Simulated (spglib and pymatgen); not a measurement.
## NdAlH$_{6}$ in R-3m

Space group R-3m, hexagonal axes (No. 166); a = 6.4192 Å, b = 6.4192 Å, c = 6.1816 Å, α = 90.00°, β = 90.00°, γ = 120.00°

```csv
atom,site,symmetry,x,y,z
Nd,3b,-3m,0.0000,0.0000,0.5000
Al,3a,-3m,0.0000,0.0000,0.0000
H,18h,.m,0.1190,0.2379,0.1766
```

**Question.** How many optical modes are there at Γ, of which symmetry, and which show in IR and Raman spectra?

**Answer.** Point group -3m, 8 atoms in the primitive cell, 24 modes. Γ = 2A1g + A2g + 3Eg + A1u + 4A2u + 5Eu. Acoustic: A2u + Eu. IR active: 3A2u + 4Eu. Raman active: 2A1g + 3Eg. Silent: A2g + A1u. (Labels as in phonopy's character tables, standard setting.)

The structure is the DFT-relaxed one (GGA, GGA+U or r2SCAN) of Materials Project entry mp-1078999. Worked out with spglib and pymatgen to 0.01 Å.
